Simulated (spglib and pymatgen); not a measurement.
## Nb3Co3C in Fd-3m

Space group Fd-3m, origin choice 1 (No. 227); a = b = c = 11.3563 Å, α = β = γ = 90.00°

| atom | site | symmetry | x | y | z |
|---|---|---|---|---|---|
| Nb | 48f | 2.mm | 0.0000 | 0.0000 | 0.1993 |
| Co | 16d | .-3m | 0.6250 | 0.6250 | 0.6250 |
| Co | 32e | .3m | 0.4228 | 0.4228 | 0.4228 |
| C | 16c | .-3m | 0.1250 | 0.1250 | 0.1250 |

**Question.** Do the factor-group analysis of the Γ-point phonons.

**Answer.** Point group m-3m, 28 atoms in the primitive cell, 84 modes. Γ = 2A1g + 2Eg + 3T1g + 5T2g + 4A2u + 4Eu + 9T1u + 5T2u. Acoustic: T1u. IR active: 8T1u. Raman active: 2A1g + 2Eg + 5T2g. Silent: 3T1g + 4A2u + 4Eu + 5T2u. (Labels as in phonopy's character tables, standard setting.)

Structure: Materials Project mp-505601, relaxed with DFT. By spglib and pymatgen, symprec 0.01 Å.
